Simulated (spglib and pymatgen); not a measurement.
## RbEr2Cu3S5: one structure

Space group Cmcm (No. 63); a = 3.9331 Å, b = 13.9136 Å, c = 16.4334 Å, α = β = γ = 90.00°

```json
[
 {"atom": "Rb", "site": "4c", "symmetry": "m2m", "x": "0.0000", "y": "0.4345", "z": "0.2500"},
 {"atom": "Er", "site": "8f", "symmetry": "m..", "x": "0.0000", "y": "0.6921", "z": "0.0929"},
 {"atom": "Cu", "site": "8f", "symmetry": "m..", "x": "0.0000", "y": "0.0840", "z": "0.5366"},
 {"atom": "Cu", "site": "4c", "symmetry": "m2m", "x": "0.0000", "y": "0.1547", "z": "0.2500"},
 {"atom": "S", "site": "8f", "symmetry": "m..", "x": "0.0000", "y": "0.3317", "z": "0.0694"},
 {"atom": "S", "site": "4c", "symmetry": "m2m", "x": "0.0000", "y": "0.7382", "z": "0.2500"},
 {"atom": "S", "site": "8f", "symmetry": "m..", "x": "0.0000", "y": "0.0619", "z": "0.1133"}
]
```

Task: List the spots of the zero-order Laue zone for the beam along [112].

Result: one of each Friedel pair, out to 0.62 1/Å (kinematic intensities, thin crystal, no double diffraction; above 0.5 % of the strongest):

| hkl | g (1/Å) | d (Å) | I (%) |
|---|---|---|---|
| 0 2 -1 | 0.156 | 6.406 | 17 |
| 1 1 -1 | 0.271 | 3.688 | 3.9 |
| 0 4 -2 | 0.312 | 3.203 | 12 |
| 1 -3 1 | 0.339 | 2.951 | 100 |
| 1 3 -2 | 0.355 | 2.818 | 84 |
| 1 -5 2 | 0.457 | 2.190 | 72 |
| 0 6 -3 | 0.468 | 2.135 | 98 |
| 1 5 -3 | 0.477 | 2.098 | 2.8 |
| 2 -2 0 | 0.528 | 1.892 | 11 |
| 2 -4 1 | 0.587 | 1.703 | 27 |
| 1 -7 3 | 0.593 | 1.688 | 12 |
| 1 7 -4 | 0.614 | 1.629 | 4.8 |
| 0 8 -4 | 0.624 | 1.602 | 23 |

Structure: Materials Project mp-17344, relaxed with DFT. Worked out with spglib and pymatgen to 0.01 Å.
